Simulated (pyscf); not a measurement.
PySCF, gas phase, ωB97X-D3(BJ)/def2-SVP geometries. MP2 and CC: frozen core, UHF for open shells. ΔMP2 is the change of the MP2 total energy from the triple- to the quadruple-zeta basis.

What is the homolytic dissociation enthalpy (298 K, CCSD(T)/def2-TZVPP + ΔMP2(QZVPP)) of the Al–C bond of H₂C=CH–AlH₂, to •HC=CH₂ + AlH₂•?

Al–C to •HC=CH₂ + AlH₂•: 383.1 kJ/mol. The radicals are drawn with the spin at the cut bond; how far it spreads was not checked. Other isomers of •HC=CH₂ were not searched in full and may lie lower. The CCSD(T) − MP2 part came from the unnamed code, without density fitting, on the same reference. A UHF reference is spin-contaminated (<S²> up to 0.96), which harms MP2 most.
